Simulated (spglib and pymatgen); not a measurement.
The cell below is in an arbitrary setting: basis, origin, orientation and order of atoms are not standard.

```cif
data_Eu6Pb26Rh8
_chemical_formula_sum 'Eu6 Pb26 Rh8'
_space_group_name_H-M_alt 'P 1'
_space_group_IT_number 1
_cell_length_a 17.72158
_cell_length_b 10.23156
_cell_length_c 10.23156
_cell_angle_alpha 90.000
_cell_angle_beta 54.736
_cell_angle_gamma 125.264
loop_
_space_group_symop_operation_xyz
  'x, y, z'
loop_
_atom_site_label
_atom_site_type_symbol
_atom_site_fract_x
_atom_site_fract_y
_atom_site_fract_z
_atom_site_occupancy
Eu1 Eu 0.08973 0.32156 0.17318 1
Eu2 Eu 0.08973 0.32156 0.67318 1
Eu3 Eu 0.33973 0.07156 0.17318 1
Eu4 Eu 0.58973 0.57156 0.42318 1
Eu5 Eu 0.83973 0.57156 0.67318 1
Eu6 Eu 0.58973 0.07156 0.42318 1
Pb1 Pb 0.58973 0.51576 0.76798 1
Pb2 Pb 0.08973 0.66636 0.61738 1
Pb3 Pb 0.58973 0.12736 0.07838 1
Pb4 Pb 0.93453 0.36056 0.07838 1
Pb5 Pb 0.58973 0.12736 0.76798 1
Pb6 Pb 0.78393 0.51576 0.07378 1
Pb7 Pb 0.08973 0.82156 0.92318 1
Pb8 Pb 0.24493 0.28256 0.76798 1
Pb9 Pb 0.08973 0.97676 0.61738 1
Pb10 Pb 0.28393 0.36056 0.22898 1
Pb11 Pb 0.08973 0.97676 0.22898 1
Pb12 Pb 0.89553 0.97216 0.61738 1
Pb13 Pb 0.24493 0.67096 0.76798 1
Pb14 Pb 0.58973 0.82156 0.92318 1
Pb15 Pb 0.78393 0.51576 0.38418 1
Pb16 Pb 0.74493 0.97676 0.07378 1
Pb17 Pb 0.58973 0.51576 0.07838 1
Pb18 Pb 0.39553 0.12736 0.77258 1
Pb19 Pb 0.93453 0.97216 0.07838 1
Pb20 Pb 0.74493 0.97676 0.46218 1
Pb21 Pb 0.28393 0.67096 0.22898 1
Pb22 Pb 0.89553 0.28256 0.61738 1
Pb23 Pb 0.43453 0.66636 0.38418 1
Pb24 Pb 0.39553 0.12736 0.46218 1
Pb25 Pb 0.08973 0.66636 0.22898 1
Pb26 Pb 0.43453 0.66636 0.77258 1
Rh1 Rh 0.83973 0.82156 0.92318 1
Rh2 Rh 0.83973 0.82156 0.42318 1
Rh3 Rh 0.83973 0.32156 0.42318 1
Rh4 Rh 0.33973 0.32156 0.92318 1
Rh5 Rh 0.33973 0.82156 0.42318 1
Rh6 Rh 0.33973 0.82156 0.92318 1
Rh7 Rh 0.33973 0.32156 0.42318 1
Rh8 Rh 0.83973 0.32156 0.92318 1
```

Question: What is the symmetry of this crystal? Give space group, standard cell and sites.

Answer: Cubic, point group m-3m, Pearson symbol cP40; the primitive cell holds 40 atoms. Sites, in one of the equivalent choices of origin:

Space group Pm-3n (No. 223); a = 10.2316 Å, b = 10.2316 Å, c = 10.2316 Å, α = 90.00°, β = 90.00°, γ = 90.00°

| atom | site | symmetry | x | y | z |
|---|---|---|---|---|---|
| Eu | 6c | -4m.2 | 0.0000 | 0.5000 | 0.2500 |
| Rh | 8e | .32 | 0.2500 | 0.2500 | 0.2500 |
| Pb | 2a | m-3. | 0.0000 | 0.0000 | 0.0000 |
| Pb | 24k | m.. | 0.0000 | 0.1552 | 0.3058 |

The structure is the DFT-relaxed one (GGA, GGA+U or r2SCAN) of Materials Project entry mp-1199220. (spglib and pymatgen; tolerance 0.01 Å.)
